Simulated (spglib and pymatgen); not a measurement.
Space group Pm-3m (No. 221); a = b = c = 3.936 Å, α = β = γ = 90.00°

```tsv
atom	site	symmetry	x	y	z
Mg	1a	m-3m	0.0000	0.0000	0.0000
Pd	3c	4/mm.m	0.0000	0.5000	0.5000
```

Task: How many optical modes are there at Γ, of which symmetry, and which show in IR and Raman spectra?

Result: Point group m-3m, 4 atoms in the primitive cell, 12 modes. Γ = 3T1u + T2u. Acoustic: T1u. IR active: 2T1u. Raman active: none. Silent: T2u. (Labels as in phonopy's character tables, standard setting.)

The structure is the DFT-relaxed one (GGA, GGA+U or r2SCAN) of Materials Project entry mp-7753. (spglib and pymatgen; tolerance 0.01 Å.)
